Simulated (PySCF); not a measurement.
Ligand exchange on a metal centre used in film growth or etching (Sc Br-H). Gas-phase values, no solvent.

Quantity: redistribution energy (mixed species minus the weighted end members), in kcal/mol.

Case: 1 of 3 Br replaced by H: [Sc(Br)2(H)]. The other species in the difference include [Sc(Br)3] (neutral, multiplicity 1). Geometry of [Sc(Br)2(H)] (neutral, multiplicity 1, Å):

```xyz
4

Sc     0.0296    -0.0800    -0.0628
Br    -1.7393    -1.6389    -0.6590
Br     2.3650    -0.1903    -0.7325
H     -0.4400     1.3019     0.9859
```

### Question
Estimate the redistribution energy (mixed species minus the weighted end members) that B3LYP-D3(BJ)/def2-TZVP // BP86-D3(BJ)/def2-SVP (PySCF) returns for this input.

### Answer
-1.13 kcal/mol.
